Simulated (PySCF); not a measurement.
Gas-phase reaction: 4 InH + CH4 + C3H4 (propyne) = 4 InCH3

Energies from PySCF, thermal terms from the rigid-rotor harmonic-oscillator model, ideal gas at 1 bar. † marks an energy on the PBE0/def2-TZVP geometry and frequencies; other levels use their own. MP2 freezes the core. All species are closed-shell singlets. In: scalar-relativistic def2 core potential, no spin-orbit coupling. InH, InCH3: computed as isolated molecules; such fragments, hydroxides, amides, oligomers or adducts are transient or little studied in the gas. MP2 isn't extrapolated to the basis-set limit.

```
level               ΔH°(298 K), kJ
------------------  --------------
BLYP/def2-TZVP†               -240
MP2/def2-TZVPP†               -329
PBE0/def2-QZVP†               -312
PBE0/def2-TZVP                   …
ωB97X-V/def2-TZVP†               …
```

Problem. Complete the blanks.

Solution. 
- PBE0/def2-TZVP, ΔH°(298 K), kJ: -305
- ωB97X-V/def2-TZVP†, ΔH°(298 K), kJ: -295
